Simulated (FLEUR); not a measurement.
A self-consistent single point of KCl (Fm-3m, 2 atoms in the cell) with FLEUR.

Level of theory: LDA (Perdew-Zunger), all-electron FLAPW (FLEUR), scalar-relativistic valence in FLEUR.

```yaml
crystal:
  lattice:
    - [0.00000, 3.14500, 3.14500]
    - [3.14500, 0.00000, 3.14500]
    - [3.14500, 3.14500, 0.00000]
  atoms:
    - { symbol: K, position: [0.00000, 0.00000, 0.00000] }
    - { symbol: Cl, position: [0.50000, 0.50000, 0.50000] }
```

Reference input (self-consistent single point, DFT, PBE, all-electron FLAPW (FLEUR), scalar-relativistic valence): Kmax = 3.8 1/bohr; GmaxXC = 15.2 1/bohr; xcFunctional = pbe; jspins = 1; l_soc = F; mode = hist; fermiSmearingEnergy = 0.00183747 Htr; mesh (inpgen div1-3) = 6 6 6; inpgen gamma flag = true; Gmax = 15.2 1/bohr; numbands = 0; maxIterBroyd = 15. This run's input differs from it in these lines:

```diff
@@ -14,2 +14,3 @@
 &comp jspins=1 /
+&exco xctyp='pz' /
 &kpt div1=6 div2=6 div3=6 gamma=t /
@@ -26,3 +27,3 @@
       <coreElectrons ctail="T" frcor="F" kcrel="0" coretail_lmax="0"/>
-      <xcFunctional name="pbe" relativisticCorrections="F"/>
+      <xcFunctional name="pz" relativisticCorrections="F"/>
       <magnetism jspins="1"/>
```

Output (repeated stretches shortened):

```
 Iteration:     1   Distance:       4.22350495 me/bohr^3
 Iteration:     2   Distance:       3.71736661 me/bohr^3
 Iteration:     3   Distance:       1.52019335 me/bohr^3
 Iteration:     4   Distance:       1.01123045 me/bohr^3
 Iteration:     5   Distance:       0.36888936 me/bohr^3
   [... 4 lines left out ...]
 Iteration:    10   Distance:       0.00043619 me/bohr^3
 Iteration:    11   Distance:       0.00057365 me/bohr^3
 Iteration:    12   Distance:       0.00002797 me/bohr^3
 Iteration:    13   Distance:       0.00000250 me/bohr^3
 Run finished successfully
 Stop message:
   Structural relaxation: Done

[file out, last iteration]
             iter=     14
[...]
          total density-effective poten   -1.6741938574E+03
          total charge density-energy d   -5.8767593351E+01
 Updated energy parameters for spin:           1
[...]
 fermi energy and band-weighting factors:

[...]
FERMIE:
          first approx. to ef    (T=0)  :  -0.026873 htr   (energy of the highest occ. eigenvalue)
          number of occ. states  (T=0)  :        128
          first approx. to seigv (T=0)  :  -5.715200 htr
          sum of weights of occ. states :   8.000000
          sum of semicore charge        :   0.000000 e
FERHIS:  Fermi-Energy by histogram:
          bandgap                     :   0.178995 htr
   [... lines left out ...]
          charge neutrality (T=0)     :   0.000000    (zero if the highest occ. eigenvalue is "entirely" occupied)
 Direct bandgap for spin            1 :   0.17899522903810064       Htr
 ---->    free energy=                     -1060.9467725121 htr
   [... lines left out ...]
      extrapolation for T->0
 ---->    total electron energy=           -1060.9467725121 htr
 ***** TOTAL FORCES ON ATOMS *****
 TOTAL FORCE FOR ATOM TYPE=  1  X=  0.000   Y=  0.000   Z=  0.000
                       FX_TOT= 0.000000 FY_TOT= 0.000000 FZ_TOT= 0.000000
 TOTAL FORCE FOR ATOM TYPE=  2  X=  5.943   Y=  5.943   Z=  5.943
                       FX_TOT= 0.000000 FY_TOT= 0.000000 FZ_TOT= 0.000000
 Structural relaxation: Done
```

The run converged in 13 iterations. FLEUR gives forces in its relaxation mode, with a further iteration, so its stop message speaks of a relaxation. Against the reference run the gap on the mesh goes from 5.330 to 4.871 eV.

The starting cell has typed, rounded lattice constants, without a prior relaxation at this level. Values depend on the basis (sphere radii, cutoffs, local orbitals), which need not be converged.

Cost on one core of a shared machine: roughly 40 s.
